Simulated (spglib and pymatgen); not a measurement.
SmGa4Co structure problem

Space group Cmcm (No. 63); a = 4.1006 Å, b = 15.6467 Å, c = 6.4045 Å, α = β = γ = 90.00°

```csv
atom,site,symmetry,x,y,z
Sm,4c,m2m,0.0000,0.1158,0.7500
Ga,8f,m..,0.0000,0.6904,0.0517
Ga,4c,m2m,0.0000,0.0760,0.2500
Ga,4b,2/m..,0.0000,0.5000,0.0000
Co,4c,m2m,0.0000,0.2228,0.2500
```

**Question.** List the spots of the zero-order Laue zone for the beam along [101].

**Answer.** one of each Friedel pair, out to 0.64 1/Å (kinematic intensities, thin crystal, no double diffraction; above 0.5 % of the strongest):

| hkl | g (1/Å) | d (Å) | I (%) |
|---|---|---|---|
| 020 | 0.128 | 7.823 | 15 |
| 040 | 0.256 | 3.912 | 2.1 |
| 1 1 -1 | 0.297 | 3.372 | 4.1 |
| 1 -1 -1 | 0.297 | 3.372 | 4.1 |
| 1 3 -1 | 0.347 | 2.879 | 23 |
| 1 -3 -1 | 0.347 | 2.879 | 23 |
| 1 5 -1 | 0.431 | 2.319 | 79 |
| 1 -5 -1 | 0.431 | 2.319 | 79 |
| 1 7 -1 | 0.533 | 1.876 | 3.7 |
| 1 -7 -1 | 0.533 | 1.876 | 3.7 |
| 2 0 -2 | 0.579 | 1.727 | 13 |
| 2 4 -2 | 0.633 | 1.580 | 43 |
| 2 -4 -2 | 0.633 | 1.580 | 43 |
| 0 10 0 | 0.639 | 1.565 | 100 |
| 1 9 -1 | 0.644 | 1.553 | 3.7 |
| 1 -9 -1 | 0.644 | 1.553 | 3.7 |

Coordinates from mp-22131 of the Materials Project (computed, not measured). Worked out with spglib and pymatgen to 0.01 Å.
